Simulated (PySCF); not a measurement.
Gas-phase reaction: 3 Ge(CH₃)₄ + 2 H ⇌ Ge₃H₈ + 3 C₄H₁₀ (isobutane)

Energies from PySCF, thermal terms from the rigid-rotor harmonic-oscillator model, ideal gas at 1 bar. † marks an energy on the PBE0/def2-TZVP geometry and frequencies; other levels use their own. MP2 freezes the core. 6-31G* has spherical d functions here. Open shells (unrestricted): H (multiplicity 2); the rest are closed-shell singlets. B3LYP is the form with VWN-RPA correlation. Ge: all electrons, no relativistic terms. MP2 isn't extrapolated to the basis-set limit; its ΔH°(298 K) is -328.2 kJ in def2-SVP and -207.3 kJ in def2-TZVPP. The harmonic model lacks anharmonicity and excited electronic states, which grow with temperature; levels with a mode under 35 cm⁻¹ are left out. Internal rotation in Ge(CH₃)₄, Ge₃H₈, C₄H₁₀ (isobutane) is treated as a harmonic vibration of one conformer, which makes the entropy rough.

ΔH° and ΔS° at 298 K: B3LYP/6-31G* -400 kJ, -101 J/K; B3LYP/def2-TZVP† -324 kJ, -98 J/K; MP2/def2-TZVPP† -207 kJ, -98 J/K; PBE/def2-SVP -355 kJ, -103 J/K; PBE0/def2-SVP† -350 kJ, -98 J/K.

Task: With the heat capacities included, give log10 K (1 bar) at 500, 800, 1000, 1200, 2000 K from B3LYP/6-31G*, B3LYP/def2-TZVP†, MP2/def2-TZVPP†, PBE/def2-SVP, PBE0/def2-SVP†.

Result: 
```json
[
 {"T (K)": "500", "B3LYP/6-31G*": "36.0", "B3LYP/def2-TZVP†": "28.2", "MP2/def2-TZVPP†": "16.1", "PBE/def2-SVP": "31.3", "PBE0/def2-SVP†": "31.0"},
 {"T (K)": "800", "B3LYP/6-31G*": "19.5", "B3LYP/def2-TZVP†": "14.6", "MP2/def2-TZVPP†": "7.0", "PBE/def2-SVP": "16.4", "PBE0/def2-SVP†": "16.4"},
 {"T (K)": "1000", "B3LYP/6-31G*": "13.8", "B3LYP/def2-TZVP†": "9.9", "MP2/def2-TZVPP†": "3.9", "PBE/def2-SVP": "11.3", "PBE0/def2-SVP†": "11.3"},
 {"T (K)": "1200", "B3LYP/6-31G*": "10.0", "B3LYP/def2-TZVP†": "6.8", "MP2/def2-TZVPP†": "1.7", "PBE/def2-SVP": "7.9", "PBE0/def2-SVP†": "7.9"},
 {"T (K)": "2000", "B3LYP/6-31G*": "2.3", "B3LYP/def2-TZVP†": "0.4", "MP2/def2-TZVPP†": "-2.7", "PBE/def2-SVP": "1.0", "PBE0/def2-SVP†": "1.1"}
]
```
